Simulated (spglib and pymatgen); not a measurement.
Er$_{2}$AlSi in Pmc2₁

Space group Pmc2₁ (No. 26); a = 3.9651 Å, b = 5.7789 Å, c = 7.9296 Å, α = β = γ = 90.00°

| atom | site | symmetry | x | y | z |
|---|---|---|---|---|---|
| Er | 2a | m.. | 0.0000 | 0.1298 | 0.6791 |
| Er | 2b | m.. | 0.5000 | 0.3584 | 0.3223 |
| Al | 2a | m.. | 0.0000 | 0.3774 | 0.0367 |
| Si | 2b | m.. | 0.5000 | 0.1233 | 0.9619 |

The cell is strained by -2 % along [110]; perpendicular directions and fractional coordinates are kept.

Give the symmetry of the changed crystal and its independent sites.

Monoclinic, point group 2 (order 2, from 4), Pearson symbol mP8. Sites in one of the equivalent settings:

Space group P2₁ (No. 4); a = 3.940 Å, b = 7.930 Å, c = 5.701 Å, α = γ = 90.00°, β = 91.08°

```json
[
 {"atom": "Er", "site": "2a", "symmetry": "1", "x": "0.0000", "y": "0.3209", "z": "0.1298"},
 {"atom": "Er", "site": "2a", "symmetry": "1", "x": "0.5000", "y": "0.1777", "z": "0.6416"},
 {"atom": "Al", "site": "2a", "symmetry": "1", "x": "0.0000", "y": "0.4633", "z": "0.6226"},
 {"atom": "Si", "site": "2a", "symmetry": "1", "x": "0.5000", "y": "0.0381", "z": "0.1233"}
]
```

Coordinates from mp-1225062 of the Materials Project (computed, not measured). Worked out with spglib and pymatgen to 0.01 Å.
